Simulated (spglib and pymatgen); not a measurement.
Space group C2/m (No. 12); a = 9.675 Å, b = 3.996 Å, c = 5.787 Å, α = 90.00°, β = 108.67°, γ = 90.00°

```csv
atom,site,symmetry,x,y,z
Li,4i,m,0.2862,0.0000,0.6545
Li,4i,m,0.3090,0.0000,0.1391
Li,2c,2/m,0.5000,0.5000,0.5000
Ta,2a,2/m,0.0000,0.0000,0.0000
O,4i,m,0.1467,0.0000,0.8266
O,4i,m,0.1574,0.0000,0.3188
O,2b,2/m,0.0000,0.5000,0.0000
```

Q: What layers does a cut along (010) meet, and what is the surface unit cell?

A: Surface mesh 5.787 Å × 9.552 Å, angle 106.4°, area 53.04 Å². The stacking repeats (up to a lateral shift) every 1.998 Å. Layers (atoms within 0.1 Å grouped), per mesh:

```csv
layer,height (Å),atoms,formal charge,gap to next (Å)
1,0.00,Li5 O5 Ta,0,2.00
```

With formal charges Li +1, Ta +5, O -2: every layer is neutral, Tasker type I (non-polar).

The structure is the DFT-relaxed one (GGA, GGA+U or r2SCAN) of Materials Project entry mp-755013. Analysis: spglib and pymatgen, 0.01 Å.
